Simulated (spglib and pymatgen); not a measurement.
```
CELL_PARAMETERS angstrom
     -3.18948     3.18948     6.34488
      3.18948    -3.18948     6.34488
      3.18948     3.18948    -6.34488
ATOMIC_POSITIONS crystal
  Zn 0.75000 0.25000 0.50000
  Zn 0.25000 0.75000 0.50000
  In 0.50000 0.50000 0.00000
  Ag 0.00000 0.00000 0.00000
  Te 0.62035 0.62035 0.50658
  Te 0.37965 0.88623 0.00000
  Te 0.11377 0.11377 0.49342
  Te 0.88623 0.37965 0.00000
```

### Question
Give it as an XYZ file.

### Answer

```xyz
8
Lattice="-3.1895 3.1895 6.3449 3.1895 -3.1895 6.3449 3.1895 3.1895 -6.3449" Properties=species:S:1:pos:R:3 pbc="T T T"
Zn     0.0000     3.1895     3.1724
Zn     3.1895     0.0000     3.1724
In     0.0000     0.0000     6.3449
Ag     0.0000     0.0000     0.0000
Te     1.6157     1.6157     4.6579
Te     1.6157    -1.6157     8.0319
Te     1.5738     1.5738    -1.6870
Te    -1.6157     1.6157     8.0319
```

Coordinates from mp-1215550 of the Materials Project (computed, not measured). By spglib and pymatgen, symprec 0.01 Å.
